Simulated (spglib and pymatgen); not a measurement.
Space group C2/m (No. 12); a = 12.7250 Å, b = 3.7204 Å, c = 6.5707 Å, α = γ = 90.00°, β = 119.60°

```tsv
atom	site	symmetry	x	y	z
Cr	2a	2/m	0.0000	0.0000	0.0000
Rh	4i	m	0.2602	0.0000	0.2755
Se	4i	m	0.3673	0.0000	0.0284
Se	4i	m	0.1280	0.0000	0.4572
```

### Question
Compute the powder pattern for Ag Kα radiation (λ = 0.560885 Å).

### Answer
Simulated powder pattern, Ag Kα, λ = 0.560885 Å (kinematic, ideal powder, no thermal factors, no anomalous dispersion; the 30 strongest lines at most, above 1 %, up to 2θ = 30°):

```tsv
2θ (°)	I/Imax (%)	hkl
5.76	6.7	(-2 0 1)
5.81	45	(200)
9.94	9.3	(-1 1 1)
11.46	100	(111)
11.53	51	(-4 0 2)
11.59	8.9	(-3 1 1)
15.04	18	(202)
15.23	54	(311)
15.43	66	(-5 1 1)+(-6 0 2)
17.09	64	(-3 1 3)
17.34	32	(020)
19.86	11	(402)
20.27	24	(-7 1 1)
20.38	9.0	(-2 0 4)
20.87	20	(-4 2 2)
22.65	7.4	(004)
23.03	10	(222)
23.17	6.0	(-8 0 4)+(421)
23.29	16	(-6 2 2)
23.40	11	(800)
26.49	9.6	(422)
26.88	7.7	(-2 2 4)
26.97	9.3	(-7 1 5)+(223)
27.23	8.5	(131)
28.67	6.9	(024)
28.81	9.7	(513)
28.99	7.5	(-9 1 5)
29.08	7.6	(331)+(-10 0 5)
29.27	11	(820)
29.43	12	(-11 1 3)+(-5 3 2)
```

The structure is the DFT-relaxed one (GGA, GGA+U or r2SCAN) of Materials Project entry mp-1077996. Analysis: spglib and pymatgen, 0.01 Å.
